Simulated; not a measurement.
# The 2H-TaOS monolayer under a gate, part 3 of 4

Aim: charge, voltage and capacitance of the 2H-TaOS monolayer in a field-effect set-up.

Plane-wave DFT, PBE-D3(BJ), built-in PAW (the session's first sound run).

So far. Step 7 (Gated layer, added electrons -3×10¹³ per cm²): Against the uncharged case this takes -2.96 V.

**8. Gated layer, added electrons 10×10¹³ per cm²**

Input file input.yaml:

```yaml
crystal:
  lattice:
    - [3.1341060775, 0.0, 0.0]
    - [-1.5670530388, 2.7142154813, 0.0]
    - [0.0, 0.0, 35.8397668029]
  atoms:
    - { symbol: S, position: [0.3333333333, 0.6666666667, 0.4617775582], spin: 0.02 }
    - { symbol: Ta, position: [0.0, 0.0, 0.5082444335], spin: 0.18 }
    - { symbol: O, position: [0.3333333333, 0.6666666667, 0.5382224418], spin: 0.06 }
  periodic: [true, true, false]
  symmetry: { detect: true }
magnetization:
  spin_polarized: true
total_charge: -0.085066
kpoints:
  mp_grid: { grid: [54, 54, 1] }
  band_path:
    path: [[0, 0, 0], [0.5, 0, 0], [0.33333333, 0.33333333, 0], [0, 0, 0]]
    npoints: 16
hamiltonian:
  xc: pbe
  dispersion: d3bj
scf:
  occupations: { method: fermi_dirac, width: 0.02585 }
  convergence: { dr2_threshold: 1.0e-10 }
output:
  forces: true
  eigenvalues: true
  dos: { projected: true, e_range: [-3, 3], de: 0.01 }
  write_potential: true
  write_density: true
  volumetric_format: npy
  elf: true
external_charges:
  - { charge: 0, barrier: 10, axis: 3, height: 23.79, sigma: 0.25 }
  - { charge: 0.085066, axis: 3, height: 25.29, sigma: 0.5 }
```

Launch:

```sh
> dft run input.yaml --threads 4 --pin off --max-ram 12288MiB --backend cpu --events-out ev --progress --plain --runs-dir out
```

Numbers of over 12 decimals in the logs are rounded to 6 here.

Output:

```text
[...]
Crystal: 3 atoms, lattice volume = 304.876 Å³
Basis set: ecut = 420 eV, 5903 PW (Γ), exchange–correlation on 48×48×480 points (8 copies of the dense FFT grid, shifted against one another)
Bands: 17, of which v1, the nominal top of the filled ones, is band 13 counted from 1 (12 counted from 0)
Symmetry: 6 space group operations
[...]
--- Band table (eV; the first three rows and the last of 542) ---
  k-point 0 ↑: bands = [... 9 lower, -3.7205, -2.2285, -2.2285, 0.0582, 1.0875, 2.5267, 2.5267, 2.5751]
  k-point 1 ↑: bands = [... 9 lower, -3.7161, -2.2470, -2.2335, 0.0578, 1.0869, 2.4854, 2.5176, 2.5814]
  k-point 2 ↑: bands = [... 9 lower, -3.7037, -2.3008, -2.2480, 0.0545, 1.0858, 2.4342, 2.4977, 2.5603]
  k-point 270 ↓: bands = [... 9 lower, -5.3689, -4.5156, -3.1479, -0.5668, 1.7451, 3.4599, 4.4863, 4.6485]
[key lines of the parts left out:]
SCF converged after 16 iterations
Magnetization: 0.5180 μB (12.8016 up, 12.2835 down)
Free energy (F): -11404.910107 eV
Fermi energy:    -0.926625 eV
```

It took 2.7 min on 4 threads of Arm Neoverse V1, shared host; peak memory 2.5 GiB; 11 min of CPU time.

Running mean over a fixed 2.5 Å (it still follows the layers) of the planar mean; beyond a gate it holds the 10 eV model barrier. Table of electron's electrostatic potential energy less the Fermi level by z:

```
z (Å)  electron's electrostatic potential energy less the Fermi level (eV)
    4                                                                 5.73
    5                                                                 5.73
    6                                                                 5.73
    7                                                                 5.73
    8                                                                 5.73
    9                                                                 5.73
   10                                                                 5.73
   11                                                                 5.73
   12                                                                 5.73
   13                                                                 5.72
   14                                                                 5.62
   15                                                                 3.44
   16                                                                -1.69
   17                                                                -8.46
   18                                                                -11.7
   19                                                                -9.05
   20                                                                -1.01
   21                                                                 3.09
   22                                                                 2.05
   23                                                                 2.16
   24                                                                 4.33
   25                                                                 6.55
   26                                                                 6.32
   27                                                                 6.13
   28                                                                 6.13
   29                                                                 6.13
   30                                                                 6.13
   31                                                                 6.13
   32                                                                 6.13
```

Against the uncharged case this takes +9.69 V.

**9. Gated layer, added electrons -10×10¹³ per cm²**

input.yaml, as its differences from that of step 8:

```diff
@@ -13,3 +13,3 @@
   spin_polarized: true
-total_charge: -0.085066
+total_charge: 0.085066
 kpoints:
@@ -35,2 +35,2 @@
   - { charge: 0, barrier: 10, axis: 3, height: 23.79, sigma: 0.25 }
-  - { charge: 0.085066, axis: 3, height: 25.29, sigma: 0.5 }
+  - { charge: -0.085066, axis: 3, height: 25.29, sigma: 0.5 }
```

Output:

```text
[...]
Crystal: 3 atoms, lattice volume = 304.876 Å³
Basis set: ecut = 420 eV, 5903 PW (Γ), exchange–correlation on 48×48×480 points (8 copies of the dense FFT grid, shifted against one another)
Bands: 17, of which v1, the nominal top of the filled ones, is band 12 counted from 1 (11 counted from 0)
Symmetry: 6 space group operations
[...]
k-point 0 ↑: bands = [... 8 lower, -15.8558, -13.3566, -12.1305, -12.1305, -9.5990, -7.3482, -7.3482, -7.1974, ... 1 higher]
  k-point 1 ↑: bands = [... 8 lower, -15.8528, -13.3533, -12.1484, -12.1358, -9.6039, -7.3690, -7.3570, -7.2122, ... 1 higher]
  k-point 2 ↑: bands = [... 8 lower, -15.8439, -13.3443, -12.2006, -12.1515, -9.6199, -7.4141, -7.3767, -7.2423, ... 1 higher]
  k-point 270 ↓: bands = [... 8 lower, -15.1388, -15.1029, -14.2479, -12.8309, -10.3409, -7.9289, -6.3690, -5.3017, ... 1 higher]
[key lines of the parts left out:]
SCF converged after 13 iterations
Magnetization: 0.7127 μB (12.8138 up, 12.1011 down)
Free energy (F): -11403.914503 eV
Fermi energy:    -10.694293 eV
```

Run time: 2.5 min. Hardware: 4 threads; peak memory 2.5 GiB.

The density of states has structure finer than the step of the table below, so its rows give means over 0.1 eV, whole bins alone (the curve runs from -3 to 1.99 eV). Peaks (eV: height): total -2.62: 3.63, -2.53: 2.96, -2.13: 8.31, -1.89: 5.23, -1.77: 4.40, -0.50: 4.28, 0.08: 4.22; up -2.62: 2.99, -2.13: 5.89, -1.89: 3.63, -0.50: 4.28, -0.34: 2.75; down -2.53: 2.39, -2.04: 5.58, -1.77: 3.43, 0.08: 4.01.

Table of density of states by energy, zero at the Fermi level; means over each step; values in states/eV a cell:

```
energy (eV)    total      up     down
       -2.9    0.933   0.484    0.449
       -2.8     1.03   0.543    0.485
       -2.7     1.27   0.723    0.546
       -2.6     1.86    1.07    0.789
       -2.5     1.75   0.612     1.14
       -2.4     1.37   0.760    0.612
       -2.3     1.77   0.987    0.788
       -2.2     4.19    3.12     1.07
       -2.1     7.20    3.77     3.43
       -2.0     4.84    1.67     3.17
       -1.9     4.00    2.32     1.68
       -1.8     3.60    1.41     2.19
       -1.7     1.98   0.618     1.36
       -1.6     1.10   0.418    0.681
       -1.5    0.809   0.338    0.471
       -1.4    0.417  0.0462    0.371
       -1.3    0.274       0    0.274
       -1.2  0.00313       0  0.00313
       -1.1        0       0        0
       -1.0        0       0        0
       -0.9        0       0        0
       -0.8        0       0        0
       -0.7    0.173   0.173        0
       -0.6     1.43    1.43        0
       -0.5     2.67    2.67        0
       -0.4     2.16    2.16        0
       -0.3    0.898   0.898        0
       -0.2    0.303   0.303        0
       -0.1    0.376   0.258    0.119
        0.0     1.91   0.227     1.68
        0.1     2.86   0.204     2.65
        0.2     1.90   0.188     1.72
        0.3     1.53   0.174     1.36
        0.4    0.518   0.164    0.354
        0.5    0.413   0.156    0.257
        0.6    0.377   0.150    0.226
        0.7    0.351   0.147    0.204
        0.8    0.333   0.147    0.187
        0.9    0.325   0.151    0.173
        1.0    0.335   0.172    0.163
        1.1    0.263   0.109    0.154
        1.2    0.148       0    0.148
        1.3    0.144       0    0.144
        1.4    0.143       0    0.143
        1.5    0.146       0    0.146
        1.6    0.145       0    0.145
        1.7        0       0        0
```

Against the uncharged case this takes -9.91 V.

**10. The series together**

This step: plane-wave DFT, PBE-D3(BJ), built-in PAW; charging by gates.

The potential behind each gate is read from every run and counted from the uncharged case.

Voltage on the gate against the layer's Fermi level, from the uncharged case. Table of gate voltage by added electrons:

```
added electrons (10¹³ per cm²)  gate voltage (V)
                        -10.00             -9.91
                         -3.00             -2.96
                         -1.00            -0.984
                          0.00                 0
                          1.00             0.982
                          3.00              2.94
                         10.00              9.69
```

Charge step over voltage step between neighbouring densities. The total capacitance by added electrons:

```
added electrons (10¹³ per cm²)  total capacitance (µF/cm²)
                         -6.50                        1.61
                         -2.00                        1.62
                         -0.50                        1.63
                          0.50                        1.63
                          2.00                        1.64
                          6.50                        1.66
```

Work function of the face away from the gate. Table of work function of the far face by added electrons:

```
added electrons (1e13 /cm²)  work function of the far face (eV)
                     -10.00                                5.66
                      -3.00                                5.69
                      -1.00                                5.69
                       0.00                                5.70
                       1.00                                5.70
                       3.00                                5.71
                      10.00                                5.73
```

The total moment by added electrons:

```
added electrons (1e13 /cm²)  total moment (μB)
                     -10.00              0.713
                      -3.00              0.645
                      -1.00              0.626
                       0.00              0.616
                       1.00              0.606
                       3.00              0.587
                      10.00              0.518
```

By hand: 10¹³ electrons per cm² are 0.001 e/Å², which by Gauss's law end a field of 0.181 V/Å. At 10×10¹³ holes per cm² the field towards a gate is 1.810 V/Å, which over the 6 Å from the outer atoms would drop 10.86 V; the run needs 9.91 V.

**11. Relaxing the charged layer, added electrons -10×10¹³ per cm²**

This step: plane-wave DFT, PBE-D3(BJ), built-in PAW.

The charged layer is pulled towards the gate and its bonds change, so the atoms are relaxed with one height held.

input.yaml, the sections that differ from step 9:

```yaml
kpoints:
  mp_grid: { grid: [18, 18, 1] }
scf:
  occupations: { method: fermi_dirac, width: 0.05 }
  convergence: { dr2_threshold: 1.0e-09 }
relax:
  f_tol: 0.003
  max_steps: 50
  constraints: [{ site: 1, fix: z }]
output:
  write_potential: true
  write_density: true
  volumetric_format: npy
# crystal, magnetization, total_charge, hamiltonian, external_charges: as in step 9
```

Output:

```text
[...]
Crystal: 3 atoms, lattice volume = 304.876 Å³
Basis set: ecut = 420 eV, 5903 PW (Γ), exchange–correlation on 48×48×480 points (8 copies of the dense FFT grid, shifted against one another)
Bands: 17, of which v1, the nominal top of the filled ones, is band 12 counted from 1 (11 counted from 0)
Symmetry: 6 space group operations
[...]
k-points: 37 of 324 (time reversal used)
[...]
Starting moments: Σ|m| = 0.26 μB on 3 of 3 sites
[...]
SCF iter   1: F=—  HF=-11400.842792 eV  |F-HF|=—  |Δ(HF+E_count)|=         —  Δρ=1.39e-2 (↑1.35e-2 ↓1.39e-2)  dr2=2.66e0  dr2_m=1.66e-3  M=0.201 μB ∫|m|=0.202 μB  β_m=0.30  ethr=3.10e-3  ⟨swp⟩=17.9  Hψ=15077  notcnv=0
[...]
SCF iter  13: F=-11403.919651 eV  HF=-11403.919651 eV  |F-HF|=6.60e-10  |Δ(HF+E_count)|=   1.41e-8  Δρ=7.46e-8 (↑4.54e-8 ↓7.46e-8)  dr2=1.68e-11  dr2_m=5.89e-12  M=0.704 μB ∫|m|=0.714 μB  ethr=1.14e-12  ⟨swp⟩=10.1  Hψ=11304  notcnv=0
SCF 1 converged in 13 iterations: F = -11403.919651 eV  dr2 = 1.68e-11
[...]
relax step   1: F+E_penalty+E_count = -11403.91965104 eV  Δ(F+E_penalty+E_count) = +0.000e0 eV  max|allowed force component| = 5.238e-1 eV/Å  Δτ_max = 0.0000 Å  (13 SCF iters, accepted)
[...]
SCF iter  10: F=-11403.928825 eV  HF=-11403.928825 eV  |F-HF|=4.71e-9  |Δ(HF+E_count)|=   2.45e-8  Δρ=2.80e-7 (↑2.80e-7 ↓2.41e-7)  dr2=5.44e-10  dr2_m=4.28e-11  M=0.694 μB ∫|m|=0.705 μB  ethr=4.01e-12  ⟨swp⟩=11.9  Hψ=12911  notcnv=0
SCF 2 converged in 10 iterations: F = -11403.928825 eV  dr2 = 5.44e-10
relax step   2: F+E_penalty+E_count = -11403.92882527 eV  Δ(F+E_penalty+E_count) = -9.174e-3 eV  max|allowed force component| = 1.059e-1 eV/Å  Δτ_max = 0.0385 Å  (10 SCF iters, accepted)
SCF iter   1: F=—  HF=-11403.929237 eV  |F-HF|=—  |Δ(HF+E_count)|=         —  Δρ=1.39e-4 (↑1.39e-4 ↓1.20e-4)  dr2=4.89e-4  dr2_m=2.26e-6  M=0.696 μB ∫|m|=0.707 μB  β_m=0.65  ethr=1.97e-5  ⟨swp⟩=2.4  Hψ=3193  notcnv=0  defer=4
[...]
SCF iter   8: F=-11403.929162 eV  HF=-11403.929162 eV  |F-HF|=2.44e-9  |Δ(HF+E_count)|=   2.81e-8  Δρ=1.42e-7 (↑9.39e-8 ↓1.42e-7)  dr2=8.34e-11  dr2_m=1.26e-11  M=0.696 μB ∫|m|=0.707 μB  ethr=3.79e-12  ⟨swp⟩=11.2  Hψ=11819  notcnv=0
SCF 3 converged in 8 iterations: F = -11403.929162 eV  dr2 = 8.34e-11
relax step   3: F+E_penalty+E_count = -11403.92916188 eV  Δ(F+E_penalty+E_count) = -3.366e-4 eV  max|allowed force component| = 8.392e-3 eV/Å  Δτ_max = 0.0063 Å  (8 SCF iters, accepted)
[...]
relax step   4: F+E_penalty+E_count = -11403.92916304 eV  Δ(F+E_penalty+E_count) = -1.161e-6 eV  max|allowed force component| = 5.356e-3 eV/Å  Δτ_max = 0.0007 Å  (6 SCF iters, accepted)
SCF iter   1: F=—  HF=-11403.929209 eV  |F-HF|=—  |Δ(HF+E_count)|=         —  Δρ=4.19e-6 (↑3.67e-6 ↓4.19e-6)  dr2=3.64e-7  dr2_m=2.91e-9  M=0.696 μB ∫|m|=0.707 μB  β_m=0.65  ethr=1.36e-8  ⟨swp⟩=2.8  Hψ=3250  notcnv=0  defer=4
[...]
SCF iter   6: F=-11403.929164 eV  HF=-11403.929164 eV  |F-HF|=1.56e-10  |Δ(HF+E_count)|=   4.61e-9  Δρ=2.73e-8 (↑2.53e-8 ↓2.73e-8)  dr2=3.17e-12  dr2_m=9.89e-13  M=0.696 μB ∫|m|=0.707 μB  ethr=1.00e-12  ⟨swp⟩=9.8  Hψ=10549  notcnv=0
SCF 5 converged in 6 iterations: F = -11403.929164 eV  dr2 = 3.17e-12
relax step   5: F+E_penalty+E_count = -11403.92916382 eV  Δ(F+E_penalty+E_count) = -7.803e-7 eV  max|allowed force component| = 9.677e-7 eV/Å  Δτ_max = 0.0003 Å  (6 SCF iters, accepted)
[...]
the band table was solved once a step of the walk had ended and its energy, with any forces and stress, was formed, with the checks that follow a solve (12781 applications of the Hamiltonian). They found nothing against the state; the energy, forces and stress were not computed again (output.eigenvalues in the input reference)
[...]
SCF converged after 6 iterations
Magnetization: 0.6960 μB (12.8055 up, 12.1095 down)
Absolute magnetization: 0.7068 μB (∫|ρ↑−ρ↓|, with the PAW one-centre terms)
[...]
Per-site moments (μB) at R_I (Å): [(0.015339, 1.018252), (0.206400, 0.861359), (0.086433, 0.861359)]
Free energy (F): -11403.929164 eV
[...]
Internal energy: -11403.915812 eV  (E = F + TS)
E sigma→0 (E₀):  -11403.922488 eV
Entropy (-TS):   -0.013352 eV (-4.451 meV/atom)
Fermi energy:    -10.611180 eV
[...]
--- Forces (eV/Å), atoms and charges each counted from 1 ---
  atom   1  S      0.00000000     0.00000000    -0.00000097
  atom   2  Ta     0.00000000     0.00000000     0.07696113
  atom   3  O      0.00000000     0.00000000     0.00000030
  external charge   1     0.00000000     0.00000000     0.00000476
  external charge   2     0.00000000     0.00000000    -0.07696521
  max |Σ_I F_I| component, the external charges' with the atoms': 1.15e-8 eV/Å
--- Band table (eV; the first three rows and the last of 74) ---
  k-point 0 ↑: bands = [... 8 lower, -16.0285, -13.3372, -11.9817, -11.9817, -9.4688, -7.2659, -7.2659, -7.0394, ... 1 higher]
  k-point 1 ↑: bands = [... 8 lower, -16.0018, -13.3073, -12.1396, -12.0281, -9.5159, -7.3710, -7.2983, -7.1724, ... 1 higher]
  k-point 2 ↑: bands = [... 8 lower, -15.9292, -13.2708, -12.5095, -12.1452, -9.7255, -7.5389, -7.3561, -7.1721, ... 1 higher]
  k-point 36 ↓: bands = [... 8 lower, -15.1408, -15.0782, -14.2319, -12.7297, -10.3181, -7.9052, -6.3172, -5.1846, ... 1 higher]
--- Relaxed structure (5 steps of the walk, 5 accepted, 0 SCFs on fresh bases) ---
  F+E_penalty+E_count = -11403.92916382 eV   max|allowed force component| = 9.677e-7 eV/Å
  cell:  # Å, volume = 304.8760 Å³
    - [3.134106, 2.8867597388851443e-11, 0.0]
    - [-1.567053, 2.714215, 0.0]
    - [0.0, 0.0, 35.8397668029]
  atoms:
    - { symbol: S, position: [0.333333, 0.666667, 0.461395] }
    - { symbol: Ta, position: [7.230198287698559e-19, -3.7188189112448614e-17, 0.5082444335] }
    - { symbol: O, position: [0.333333, 0.666667, 0.537323] }
```

Elapsed: 53 s, on 4 threads; peak memory 0.82 GiB; 3.5 min of CPU time.

Relaxation path:

```
step  energy less that of the first step (eV)  largest force component (eV/Å)
   1                                   0.0000                          0.5238
   2                                  -0.0092                          0.1059
   3                                  -0.0095                          0.0084
   4                                  -0.0095                          0.0054
   5                                  -0.0095                          0.0000
```

Forces are held to the 6 operations that the run works with; a distortion that breaks them can't arise in this run.

The atoms that moved most (Å):

```
atom     dx     dy      dz  length
  O3  0.000  0.000  -0.032   0.032
  S1  0.000  0.000  -0.014   0.014
```

The relaxed structure:

```xyz
3
Lattice="3.1341 0.0000 0.0000 -1.5671 2.7142 0.0000 0.0000 0.0000 35.8398" Properties=species:S:1:pos:R:3
S     0.0000    1.8095   16.5363
Ta    0.0000    0.0000   18.2154
O     0.0000    1.8095   19.2575
```

Numbers from this step:

```yaml
energy_at_zero_smearing: -11403.9225 eV
total_moment: 0.6960 μB
site_moments: 0.01534, 0.2064, 0.08643 μB
potential_beyond_the_upper_barrier_and_gate_less_the_barrier_from_the_fermi_level: 15.54 eV
```

The relaxation took 5 steps and lowered the energy by 0.0095 eV; the largest force on the free atoms ends at 1.0e-6 eV/Å.

(Part 3 of 4 ends here.)

[Logs are printed without paths, hosts, clocks, repeated set-up lines and the standing remarks that a program may print on its own settings, such as how far it seeks lower states.]

[Hosts, paths, dates, database ids (printed as entryN), source tags and the programs' standing remarks are cut or masked in the printed files.]

[Maps of the electrostatic potential energy from the program leave out the sawtooth potential of an applied field or a dipole correction, so their vacuum need not be flat; planar profiles and work functions include it.]

[The density of states shown here was stored with 400 of the rows of the run's finer table, so its peaks can read low, often by over a quarter, or be missed, and its means over a window can be off by a tenth or more.]
